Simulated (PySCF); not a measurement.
Gas-phase reaction: SiHF + SiH₂F₂ + 3 HO₂ + SiF₃ → 3 SiF₂(OH)₂

Energies from PySCF, thermal terms from the rigid-rotor harmonic-oscillator model, ideal gas at 1 bar. † marks an energy on the PBE0/def2-TZVP geometry and frequencies. Open shells (unrestricted): HO₂ (multiplicity 2), SiF₃ (multiplicity 2); the rest are closed-shell singlets. B3LYP is the form with VWN-RPA correlation. SiHF, SiF₂(OH)₂: computed as isolated molecules; such fragments, hydroxides, amides, oligomers or adducts are transient or little studied in the gas.

LDA/def2-TZVP† gives ΔH°(298 K) = -2549 kJ.

Question: What do B3LYP/def2-TZVP†, HF/def2-TZVP†, ωB97X-V/def2-TZVP† give?

Answer: B3LYP/def2-TZVP†: -2371 kJ; HF/def2-TZVP†: -2341 kJ; ωB97X-V/def2-TZVP†: -2440 kJ. For scale, ΔH°(298 K) is -2549 kJ at this level, -2484 kJ at ωB97M-V/def2-TZVP†, and runs from -2689 to -2210 kJ over the 20 levels computed.
